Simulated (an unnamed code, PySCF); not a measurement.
Reaction (SMILES): C=C(F)CC=O + 7 [H][H] (H2) → 4 C (CH4) + F (HF) + O (H2O)
Structures are relaxed separately at B3LYP-D3(BJ)/def2-TZVP in the unnamed code, one conformer each, not searched for the lowest. Frequencies are from the unnamed code or PySCF.

Quantity: energy of full hydrogenation (0 K, with B3LYP-D3(BJ) harmonic zero-point energies), in kcal/mol. Valence correlation only, unless marked. No spin-orbit coupling. No relativistic terms. CBS marks a two-point X^-3 extrapolation of the correlation energy; Hartree-Fock from the larger set. [CCSD(T)-MP2]/basis is that difference in the basis named.

RI-MP2/CBS(cc-pVTZ,cc-pVQZ)+[CCSD(T)-MP2]/cc-pVTZ (unnamed code) gives -123.2 kcal/mol.

Q: Another calculation gave -117.5 kcal/mol. Which level was it?
A. HSE06/def2-TZVPD (unnamed code)
B. B3LYP/def2-TZVPD (unnamed code)
C. LC-wPBE/def2-TZVPD (unnamed code)
D. PBE/def2-TZVPD (unnamed code)

A: D, PBE/def2-TZVPD (unnamed code). The others give -128.6 (HSE06), -131.2 (LC-wPBE), -120.2 (B3LYP) kcal/mol.
